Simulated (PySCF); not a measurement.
Gas-phase reaction: 6 CH2Cl → 2 CHCl2 + 2 HCl + C4H8 (isobutene)

Method: PySCF energies plus ideal-gas RRHO corrections (1 bar). † marks an energy on the PBE0/def2-TZVP geometry and frequencies; other levels use their own. MP2 and CCSD(T) freeze the core. 6-31G* has spherical d functions here. Open shells (unrestricted): CH2Cl (multiplicity 2), CHCl2 (multiplicity 2); the rest are closed-shell singlets. B3LYP is the form with VWN-RPA correlation. CH2Cl, CHCl2: computed as isolated molecules; such fragments, hydroxides, amides, oligomers or adducts are transient or little studied in the gas. MP2 isn't extrapolated to the basis-set limit. CCSD(T) isn't extrapolated to the basis-set limit. Warning, point group unlike the PBE0 one: CH2Cl (B3LYP/6-31G*, HF/6-31G*).

```json
[
 {"level": "B3LYP/6-31G*", "ΔH°(298 K), kJ": "…"},
 {"level": "B3LYP/def2-TZVP†", "ΔH°(298 K), kJ": "-648"},
 {"level": "CCSD(T)/def2-SVP†", "ΔH°(298 K), kJ": "-724"},
 {"level": "HF/6-31G*", "ΔH°(298 K), kJ": "-441"},
 {"level": "M06-2X/def2-TZVP†", "ΔH°(298 K), kJ": "-702"},
 {"level": "MP2/def2-SVP†", "ΔH°(298 K), kJ": "-756"},
 {"level": "MP2/def2-TZVPP†", "ΔH°(298 K), kJ": "-744"},
 {"level": "PBE0/def2-TZVP", "ΔH°(298 K), kJ": "…"},
 {"level": "r2SCAN/def2-TZVP†", "ΔH°(298 K), kJ": "…"},
 {"level": "LDA/def2-TZVP†", "ΔH°(298 K), kJ": "-796"},
 {"level": "ωB97M-V/def2-TZVP†", "ΔH°(298 K), kJ": "…"}
]
```

Task: Complete the blanks.

Result: 
- B3LYP/6-31G*, ΔH°(298 K), kJ: -644
- PBE0/def2-TZVP, ΔH°(298 K), kJ: -661
- r2SCAN/def2-TZVP†, ΔH°(298 K), kJ: -629
- ωB97M-V/def2-TZVP†, ΔH°(298 K), kJ: -703
